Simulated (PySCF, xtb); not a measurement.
C₂H₂BFO₂, SMILES O=C1COB1F.

GFN2-xTB run with xtb at its own geometry gives an orbital gap of 2.59 eV and a dipole moment of 2.08 D.

Geometry optimised at B3LYP-D3(BJ)/def2-SVP. This is a generated structure with no PubChem entry under its InChIKey; it may be hypothetical.

Q: What does PBE/def2-TZVP run with PySCF give? (An estimate is asked for; the answer gives what the named calculation found.)

A: gap 2.63 eV (levels -6.06 and -3.43 eV), dipole 1.76 D.
